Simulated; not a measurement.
# Phonons of HfNiB in the AlB2 type, part 2 of 3

Question: is the lattice of HfNiB in the AlB2 type stable, and if so, what are its coupling constant and resistivity?

DFT PBEsol, scalar-relativistic, plane waves, PAW; PAW set soft_1.

So far. Step 4 (Relaxing cell and atoms): The largest force is now zero by symmetry and the largest stress component 0.0098 GPa. Step 5 (Tight relaxation): The largest force is now zero by symmetry and the largest stress component 0.0055 GPa, small enough for phonons. The relaxed cell has a = 3.643, c = 3.172 Å (conventional setting).

The structure was built from a prototype and need not be the compound's stable phase.

### 6. Phonons by linear response: q 2×2×2, k 6×6×6

Before any scattering is computed, the phonons show whether the structure is a minimum.

input.yaml reads:

```yaml
crystal:
  lattice:
    - [3.6425092492, 0.0, 0.0]
    - [-1.8212546246, 3.1545055433, 0.0]
    - [0.0, 0.0, 3.1718371641]
  atoms:
    - { symbol: Hf, position: [0.0, 0.0, 0.0] }
    - { symbol: B, position: [0.3333333333, 0.6666666667, 0.5] }
    - { symbol: Ni, position: [0.6666666667, 0.3333333333, 0.5] }
kpoints:
  mp_grid: { grid: [6, 6, 6] }
hamiltonian:
  xc: pbesol
  pseudopotentials: { kind: paw, paw: { folder: soft_1 }, xc_functional: pbe }
scf:
  occupations: { method: methfessel_paxton, width: 0.2 }
output:
  eigenvalues: true
phonons:
  method: dfpt
  qmesh: [2, 2, 2]
  temperatures: { t_max: 1000, t_step: 50 }
  qpath:
    path:
      - [[0.0, 0.0, 0.0], [0.5, 0.0, 0.0], [0.33333333, 0.33333333, 0.0], [0.0, 0.0, 0.0], [0.0, 0.0, 0.5], [0.5, 0.0, 0.5], [0.33333333, 0.33333333, 0.5], [0.0, 0.0, 0.5]]
      - [[0.5, 0.0, 0.5], [0.5, 0.0, 0.0]]
      - [[0.33333333, 0.33333333, 0.5], [0.33333333, 0.33333333, 0.0]]
    npoints: 10
```

Command:

```console
$ dft run input.yaml --threads 4 --pin off --max-ram 12288MiB --backend cpu --events-out ev --progress --plain --runs-dir out
```

Numbers of over 12 decimals in the logs are rounded to 6 here.

What it wrote:

```text
[...]
Crystal: 3 atoms, lattice volume = 36.445 Å³
Basis set: ecut = 420 eV, 671 PW (Γ), exchange–correlation on 50×50×48 points (8 copies of the dense FFT grid, shifted against one another)
Bands: 29, of which v1, the nominal top of the filled ones, is band 24 counted from 1 (23 counted from 0)
Symmetry: 12 space group operations
k-points: 28 of 216 (time reversal used)
[...]
SCF iter   1: F=—  HF=-21559.548218 eV  |F-HF|=—  |Δ(HF+E_count)|=         —  Δρ=2.47e-1  dr2=1.52e1  ethr=3.10e-3  ⟨swp⟩=4.6  Hψ=2781  notcnv=0
[...]
SCF iter  14: F=-21558.035938 eV  HF=-21558.035938 eV  |F-HF|=7.28e-12  |Δ(HF+E_count)|=  3.64e-12  S|Δr|=    0.00e0  Δρ=3.52e-8  dr2=2.81e-13  ethr=1.00e-12  ⟨swp⟩=5.5  Hψ=3690  notcnv=0
SCF 1 converged in 14 iterations: F = -21558.035938 eV  dr2 = 2.81e-13
[...]
phonons: the bands overlap, so this run is a metal and interpolates without the dipole-dipole term. If the crystal is really an insulator or semiconductor, its LO-TO splitting is missing
NSCF: frozen V_eff on 28 k-points
[...]
DFPT response loops at q = (0, 0, 0) (fractional): preconditioner auto → Kerker (q_TF=auto, 2.846 Å⁻¹) (partly filled bands, converged f_vac=0.000); β = 1.00, the filter's whole step (`scf.mixing.beta` (0.50) is not read by the response loops under this deck's `scf.mixing.preconditioner`; to damp them name `kerker` or `kerker_dos`, under which they read `scf.mixing.beta`, and type it under 1.00, their step now; both keys bind the ground state too); Broyden in place of MSR1
[...]
SCF converged after 14 iterations
Stability not checked: this state was not tested for a lower state beside it, because cold or Methfessel-Paxton smearing, or corrected tetrahedra, fill the levels in a way that the test cannot read (fill_not_monotonic; see scf.lower_state_search)
Free energy (F): -21558.035938 eV
[...]
Internal energy: -21558.026096 eV  (E = F + TS)
E sigma→0 (E₀):  -21558.033478 eV
Entropy (-TS):   -0.009842 eV (-3.281 meV/atom)
Fermi energy:    18.345754 eV
[...]
--- Band table (eV; the first three rows and the last of 28) ---
  k-point 0: bands = [... 20 lower, 16.1118, 18.0115, 18.0115, 18.6015, 20.3919, 22.7242, 22.7242, 23.5029, ... 1 higher]
  k-point 1: bands = [... 20 lower, 15.9850, 18.2606, 18.3711, 18.3711, 20.3577, 21.7335, 21.7335, 23.6297, ... 1 higher]
  k-point 2: bands = [... 20 lower, 15.5533, 17.2171, 19.5104, 19.5104, 20.8970, 20.8970, 22.3092, 23.5519, ... 1 higher]
  k-point 27: bands = [... 20 lower, 16.3057, 16.9215, 16.9279, 17.2880, 17.7979, 22.9091, 24.6141, 25.1839, ... 1 higher]
--- Phonons (Γ-DFPT): 6 representative perturbations + reference (Σ response iterations 22) ---
  ASR residual: 2.590e-5 → 0.000e0 eV/Å²; symmetrization residual: 5.584e-7 eV/Å²
  ASR residual per site (eV/Å²): 1.90e-5 9.12e-6 2.59e-5
  Γ frequencies (cm⁻¹): 0.00 0.00 0.00 164.42 164.42 194.72 372.11 462.70 462.70
--- Phonons (arbitrary-q DFPT): 4 irreducible q on the 2×2×2 mesh ---
  q = [0.0000, 0.0000, 0.0000] (star 1, of the zone-centre solve; hermiticity 1.29e-7, symmetrization 1.49e-11): -0.00 0.00 0.00 164.42 164.42 194.72 372.11 462.70 462.70
  q = [0.0000, 0.0000, -0.5000] (star 1, 6 solved perturbations in 240 linear systems a pass and spin channel, the states on 52 of 216 k-point pairs; hermiticity 2.37e-8, symmetrization 6.68e-12): -118.77 94.23 94.23 160.75 195.61 195.61 238.34 438.01 438.01
  q = [0.0000, -0.5000, 0.0000] (star 3, 9 solved perturbations on 52 of 216 k-point pairs; hermiticity 1.01e-7, symmetrization 6.57e-14): 92.82 98.78 120.55 184.05 193.64 250.94 339.57 511.38 525.55
[...]
sum rule: each row above includes the acoustic sum rule's correction from the zone centre's row sums; it moved no ω² by more than (0.48 cm⁻¹)²
  mesh force constants: q→R imaginary residual 2.43e-17; ASR residual 2.590e-5 → 0.000e0 eV/Å²; symmetrization residual 1.066e-14 eV/Å²
  interpolated dispersion: 93 rows × 9 modes
  density of states and harmonic sums: on the 20×20×20 q-mesh, interpolated from the force constants of a 2×2×2 supercell (no non-analytic term)
  largest difference from the sums on the solved wave vectors: F 1.03e-1 eV, S 1.44e-4 and C_V 4.18e-5 eV/K
  zero-point energy: 0.132862 eV/cell   skipped modes (ω ≤ 0): 194, of them read as no rigid motion or as one in doubt: 191 (3.925e-1 modes/cell left out, lowest -118.77 cm⁻¹)   left out of the sums: 4.37e-2 of the cell's modes: C_V's classical limit lies that fraction below 3 k_B per atom; for a crystal, a wire or a layer, F and S can be off by more, and a phonons.interpolated_qmesh denser along its periods is the remedy for the sampling
```

The job ended after 52 s (4 threads of Arm Neoverse V2, shared host; peak memory 0.56 GiB).

Numbers from this step:

```yaml
share_of_imaginary_modes_in_the_plain_interpolation_between_solved_wavevectors: 0.0449
highest_frequency_solved_or_plainly_interpolated: 531.7 cm⁻¹
```

Solved on the 2×2×2 mesh alone; all other wavevectors are interpolated. Phonon branches along the path, in cm⁻¹:

| point | branch 1 | branch 2 | branch 3 | branch 4 | branch 5 | branch 6 | branch 7 | branch 8 | branch 9 |
| --- | --- | --- | --- | --- | --- | --- | --- | --- | --- |
| Γ | 0 | 0 | 0 | 164 | 164 | 195 | 372 | 463 | 463 |
| halfway | 73 | 79 | 105 | 172 | 191 | 204 | 356 | 487 | 495 |
| M | 93 | 99 | 120 | 184 | 194 | 251 | 340 | 511 | 526 |
| halfway | 98 | 98 | 118 | 194 | 195 | 249 | 338 | 515 | 528 |
| K | 98 | 104 | 114 | 194 | 206 | 247 | 337 | 520 | 532 |
| halfway | 80 | 86 | 110 | 179 | 191 | 213 | 352 | 494 | 502 |
| Γ | 0 | 0 | 0 | 164 | 164 | 195 | 372 | 463 | 463 |
| halfway | 73 | 73 | 103 | 175 | 179 | 179 | 285 | 450 | 450 |
| A | -119 | 94 | 94 | 161 | 196 | 196 | 238 | 438 | 438 |
| halfway | -100 | 99 | 124 | 155 | 197 | 224 | 229 | 466 | 484 |
| L | -106 | 104 | 159 | 166 | 199 | 218 | 243 | 492 | 526 |
| halfway | -111 | 107 | 160 | 170 | 204 | 218 | 241 | 500 | 526 |
| H | -116 | 110 | 160 | 174 | 210 | 218 | 238 | 510 | 525 |
| halfway | -101 | 101 | 134 | 156 | 198 | 227 | 228 | 474 | 494 |
| A | -119 | 94 | 94 | 161 | 196 | 196 | 238 | 438 | 438 |
| jump to L | -106 | 104 | 159 | 166 | 199 | 218 | 243 | 492 | 526 |
| halfway | 55 | 98 | 133 | 179 | 192 | 247 | 283 | 502 | 526 |
| M | 93 | 99 | 120 | 184 | 194 | 251 | 340 | 511 | 526 |
| jump to H | -116 | 110 | 160 | 174 | 210 | 218 | 238 | 510 | 525 |
| halfway | 35 | 107 | 134 | 180 | 207 | 243 | 283 | 515 | 528 |
| K | 98 | 104 | 114 | 194 | 206 | 247 | 337 | 520 | 532 |

The phonon branches as a text plot (rows in cm⁻¹):

```
    518 |    **********               **********    *************
    491 |  ***        ***            ******  ****   ****
    464 |**             ******     ***          **
    437 |                     ******              **
    410 |
    383 |*                *
    356 | *****      ***** **
    328 |      ******                                   ***    **
    301 |                    *                         *      *
    274 |                     *                       *      *
    247 |     ********         *****  *********   ***************
    220 |    *        **           ***************  *      ****
    193 |********************* ************  **************  ****
    166 |*****         ******** ***********************    **
    139 |                      *     **        *     **     **
    112 |   ************      *    **************** *************
     84 |  *******   ****    ********            ***   ****   *
     57 | **            **  **
     30 |**              ****                                *
      3 |
    -24 |                                             *
    -51 |                       *
    -78 |                                            *      *
   -105 |                        ********************      *
         Γ     M   K       Γ     A      L   H     A|L    M|H    K
```

Lowest modes at the softest wavevector of the mesh. The modes at q = (0.000, 0.000, 0.500) (shares of kinetic energy by element, %) (negative means imaginary):

| mode | frequency (cm⁻¹) | Hf % | B % | Ni % |
| --- | --- | --- | --- | --- |
| 1 | -118.8 | 0 | 36 | 64 |
| 2 | 94.2 | 100 | 0 | 0 |
| 3 | 94.2 | 100 | 0 | 0 |
| 4 | 160.8 | 100 | 0 | 0 |
| 5 | 195.6 | 0 | 6 | 94 |
| 6 | 195.6 | 0 | 6 | 94 |

Displacements in mode 1 (-118.8 cm⁻¹), the largest set to 1, in the home cell:
```
Hf1  0.00  0.00  0.00
B2   0.00  0.00 -1.00
Ni3  0.00  0.00  0.58
```

Displacements in mode 6 (195.6 cm⁻¹), the largest set to 1, in the home cell:
```
Hf1  0.00  0.00  0.00
B2  -0.03  0.59  0.00
Ni3 -0.05  1.00  0.00
```

Among the solved wavevectors the lowest mode, translations apart, is -119 cm⁻¹, imaginary.

### 7. Phonons by linear response: q 3×3×2, k 9×9×8

An imaginary mode on so few k-points may come from the sampling, so the phonons are repeated with another q and k mesh.

Changes to input.yaml since step 6:

```diff
@@ -10,3 +10,3 @@
 kpoints:
-  mp_grid: { grid: [6, 6, 6] }
+  mp_grid: { grid: [9, 9, 8] }
 hamiltonian:
@@ -20,3 +20,3 @@
   method: dfpt
-  qmesh: [2, 2, 2]
+  qmesh: [3, 3, 2]
   temperatures: { t_max: 1000, t_step: 50 }
```

What it wrote:

```text
[...]
Crystal: 3 atoms, lattice volume = 36.445 Å³
Basis set: ecut = 420 eV, 671 PW (Γ), exchange–correlation on 50×50×48 points (8 copies of the dense FFT grid, shifted against one another)
Bands: 29, of which v1, the nominal top of the filled ones, is band 24 counted from 1 (23 counted from 0)
Symmetry: 12 space group operations
k-points: 60 of 648 (time reversal used)
[...]
SCF iter   1: F=—  HF=-21559.546013 eV  |F-HF|=—  |Δ(HF+E_count)|=         —  Δρ=2.50e-1  dr2=1.55e1  ethr=3.10e-3  ⟨swp⟩=4.5  Hψ=5972  notcnv=0
[...]
SCF iter  14: F=-21558.024941 eV  HF=-21558.024941 eV  |F-HF|=1.09e-11  |Δ(HF+E_count)|=    0.00e0  S|Δr|=    0.00e0  Δρ=2.59e-8  dr2=1.49e-13  ethr=1.00e-12  ⟨swp⟩=5.3  Hψ=7721  notcnv=0
SCF 1 converged in 14 iterations: F = -21558.024941 eV  dr2 = 1.49e-13
[...]
SCF converged after 14 iterations
[...]
Free energy (F): -21558.024941 eV
[...]
Internal energy: -21558.024689 eV  (E = F + TS)
E sigma→0 (E₀):  -21558.024878 eV
Entropy (-TS):   -0.000253 eV (-0.084 meV/atom)
Fermi energy:    18.341322 eV
[...]
--- Band table (eV; the first three rows and the last of 60) ---
  k-point 0: bands = [... 20 lower, 16.1201, 18.0204, 18.0204, 18.5994, 20.4040, 22.7205, 22.7205, 23.5030, ... 1 higher]
  k-point 1: bands = [... 20 lower, 16.0582, 18.2147, 18.2147, 18.4832, 20.2317, 22.0438, 22.0438, 23.5926, ... 1 higher]
  k-point 2: bands = [... 20 lower, 15.7985, 17.6476, 18.8547, 18.8547, 21.1222, 21.2368, 21.2368, 23.6828, ... 1 higher]
  k-point 59: bands = [... 20 lower, 16.3332, 16.9151, 16.9408, 17.2956, 17.7811, 22.9046, 24.6204, 25.1805, ... 1 higher]
[...]
ASR residual: 1.358e-5 → 0.000e0 eV/Å²; symmetrization residual: 7.738e-7 eV/Å²
  ASR residual per site (eV/Å²): 1.36e-5 2.52e-6 1.23e-5
  Γ frequencies (cm⁻¹): 0.00 0.00 0.00 164.97 164.97 205.81 367.39 471.56 471.56
--- Phonons (arbitrary-q DFPT): 6 irreducible q on the 3×3×2 mesh ---
[...]
interpolated dispersion: 93 rows × 9 modes
[...]
```

Wall time 3.8 min (4 threads); peak memory 1 GiB.

This step gave:

```
share of imaginary modes in the plain interpolation between solved wavevectors : 0.0451
highest frequency, solved or plainly interpolated                              : 555.2 cm⁻¹
```

Solved on the 3×3×2 mesh alone; all other wavevectors are interpolated. The phonon branches at the labelled points (cm⁻¹):

| point | branch 1 | branch 2 | branch 3 | branch 4 | branch 5 | branch 6 | branch 7 | branch 8 | branch 9 |
| --- | --- | --- | --- | --- | --- | --- | --- | --- | --- |
| Γ | 0 | 0 | 0 | 165 | 165 | 206 | 367 | 472 | 472 |
| halfway | 66 | 72 | 102 | 173 | 199 | 208 | 349 | 489 | 495 |
| M | 92 | 100 | 114 | 178 | 196 | 243 | 331 | 517 | 521 |
| halfway | 76 | 97 | 122 | 197 | 198 | 238 | 331 | 501 | 543 |
| K | 65 | 94 | 126 | 198 | 221 | 227 | 331 | 497 | 555 |
| halfway | 68 | 79 | 111 | 184 | 198 | 211 | 345 | 487 | 509 |
| Γ | 0 | 0 | 0 | 165 | 165 | 206 | 367 | 472 | 472 |
| halfway | 74 | 74 | 94 | 172 | 178 | 178 | 272 | 463 | 463 |
| A | -156 | 98 | 98 | 147 | 194 | 194 | 225 | 455 | 455 |
| halfway | -131 | 95 | 113 | 148 | 191 | 217 | 218 | 464 | 491 |
| L | -110 | 100 | 144 | 154 | 193 | 205 | 229 | 482 | 530 |
| halfway | -100 | 101 | 152 | 154 | 199 | 200 | 233 | 489 | 533 |
| H | -88 | 102 | 151 | 170 | 187 | 206 | 235 | 497 | 537 |
| halfway | -125 | 95 | 121 | 149 | 192 | 214 | 223 | 468 | 500 |
| A | -156 | 98 | 98 | 147 | 194 | 194 | 225 | 455 | 455 |
| jump to L | -110 | 100 | 144 | 154 | 193 | 205 | 229 | 482 | 530 |
| halfway | 53 | 96 | 131 | 174 | 186 | 237 | 269 | 500 | 525 |
| M | 92 | 100 | 114 | 178 | 196 | 243 | 331 | 517 | 521 |
| jump to H | -88 | 102 | 151 | 170 | 187 | 206 | 235 | 497 | 537 |
| halfway | 76 | 90 | 128 | 180 | 212 | 231 | 267 | 497 | 546 |
| K | 65 | 94 | 126 | 198 | 221 | 227 | 331 | 497 | 555 |

The phonon branches as a text plot (rows in cm⁻¹):

```
    540 |       ******                 *******      ***    ******
    511 |    ******** **             **     * **       **********
    481 |****        ********      ********* *****  ***
    452 |                    ********           ****
    422 |
    392 |
    363 |****           *****
    333 |    ***********                                 **    **
    303 |                    *                         **
    274 |                     *                              **
    244 |    ******            **        ******     ***********
    215 |****     ***********    *********************     ******
    185 | ****************   ************************************
    155 |**              ****    **********************    **
    126 |    ***********       **    **        *      *****  ****
     96 |  ************ *     ***********************************
     67 | ***    *********   **                        *     * **
     37 |**             *** *  *
      7 |*                **
    -22 |                                             *
    -52 |                                                   *
    -82 |                                  **        *     *
   -111 |                       *    ******  ***    *
   -141 |                        ****           ****
         Γ     M   K       Γ     A      L   H     A|L    M|H    K
```

Lowest modes at the softest wavevector of the mesh. The modes at q = (0.000, 0.000, 0.500) (shares of kinetic energy by element, %) (negative means imaginary):

| mode | frequency (cm⁻¹) | Hf % | B % | Ni % |
| --- | --- | --- | --- | --- |
| 1 | -155.6 | 0 | 48 | 52 |
| 2 | 98.0 | 100 | 0 | 0 |
| 3 | 98.0 | 100 | 0 | 0 |
| 4 | 147.2 | 100 | 0 | 0 |
| 5 | 193.5 | 0 | 6 | 94 |
| 6 | 193.5 | 0 | 6 | 94 |

Displacements in mode 1 (-155.6 cm⁻¹), the largest set to 1, in the home cell:
```
Hf1  0.00  0.00  0.00
B2   0.00  0.00 -1.00
Ni3  0.00  0.00  0.44
```

Displacements in mode 2 (98.0 cm⁻¹), the largest set to 1, in the home cell:
```
Hf1 0.00 1.00 0.00
B2  0.00 0.00 0.00
Ni3 0.00 0.00 0.00
```

The modes has structure finer than the step of the table below, so its rows give means over 25 cm⁻¹, whole bins alone (the curve runs from -162 to 581 cm⁻¹). Peaks (cm⁻¹: height): B 225.9: 0.00803, 277.3: 0.00802, 328.7: 0.00958, 492.3: 0.0367; Hf 95.1: 0.0497, 146.5: 0.0223; Ni 193.2: 0.0543, 230.6: 0.0370.

Phonopy on the run's constants, 17x17x17 mesh, Gaussian sigma 5.3 cm⁻¹. Modes against wavenumber; means over each step; values in 1/cm⁻¹/cell:

| wavenumber (cm⁻¹) | B | Hf | Ni |
| --- | --- | --- | --- |
| -125 | 4.8e-4 | 5.8e-4 | 0.00166 |
| -100 | 2.9e-4 | 0.00179 | 0.00315 |
| -75 | 9.3e-5 | 0.00179 | 0.00227 |
| -50 | 6.4e-5 | 5.7e-4 | 7.2e-4 |
| -25 | 3.2e-5 | 8.9e-4 | 7.4e-4 |
| 0 | 7.8e-6 | 5.5e-4 | 4.0e-4 |
| 25 | 4.1e-5 | 0.00140 | 7.2e-4 |
| 50 | 1.3e-4 | 0.00567 | 0.00172 |
| 75 | 2.1e-4 | 0.0218 | 0.00309 |
| 100 | 5.6e-4 | 0.0372 | 0.00161 |
| 125 | 0.00102 | 0.0194 | 0.00108 |
| 150 | 0.00155 | 0.0162 | 0.00405 |
| 175 | 0.00158 | 0.00574 | 0.0252 |
| 200 | 0.00479 | 0.00335 | 0.0378 |
| 225 | 0.00703 | 0.00200 | 0.0266 |
| 250 | 0.00486 | 5.1e-4 | 0.00517 |
| 275 | 0.00457 | 9.7e-5 | 3.4e-5 |
| 300 | 0.00488 | 5.4e-5 | 1.0e-5 |
| 325 | 0.00792 | 5.7e-5 | 7.1e-5 |
| 350 | 0.00326 | 3.5e-5 | 1.0e-4 |
| 375 | 2.3e-4 | 2.4e-6 | 1.1e-5 |
| 400 | 0 | 0 | 0 |
| 425 | 7.8e-7 | 0 | 0 |
| 450 | 0.00338 | 7.2e-6 | 2.0e-4 |
| 475 | 0.0230 | 9.3e-5 | 0.00113 |
| 500 | 0.0275 | 1.3e-4 | 9.6e-4 |
| 525 | 0.0172 | 4.0e-5 | 9.7e-4 |
| 550 | 0.00503 | 8.7e-6 | 2.8e-4 |

No LO-TO term; unit eigenvectors of the mass-weighted matrix. Modes at Γ, with each element's share of the kinetic energy:

| mode | frequency (cm⁻¹) | symmetry | Hf % | B % | Ni % |
| --- | --- | --- | --- | --- | --- |
| 1 | 0.0 | unnamed | 72 | 4 | 24 |
| 2 | 0.0 | unnamed | 72 | 4 | 24 |
| 3 | 0.0 | unnamed | 72 | 4 | 24 |
| 4 | 165.0 | E' | 28 | 6 | 66 |
| 5 | 165.0 | E' | 28 | 6 | 66 |
| 6 | 205.8 | A2'' | 27 | 3 | 70 |
| 7 | 367.4 | A2'' | 1 | 93 | 6 |
| 8 | 471.6 | E' | 0 | 90 | 10 |
| 9 | 471.6 | E' | 0 | 90 | 10 |

Displacements in mode 5 (165.0 cm⁻¹), the largest set to 1:
```
Hf1  0.00 -0.37  0.00
B2   0.00  0.69  0.00
Ni3  0.00  1.00  0.00
```

Displacements in mode 8 (471.6 cm⁻¹), the largest set to 1:
```
Hf1  0.00 -0.01  0.00
B2   0.00  1.00  0.00
Ni3  0.00 -0.14  0.00
```

Among the solved wavevectors the lowest mode, translations apart, is -156 cm⁻¹, imaginary.

(Continued in part 3 of 3.)

[Logs are printed without paths, hosts, clocks, repeated set-up lines and the standing remarks that a program may print on its own settings, such as how far it seeks lower states.]

[Hosts, paths, dates, database ids (printed as entryN), source tags and the programs' standing remarks are cut or masked in the printed files.]
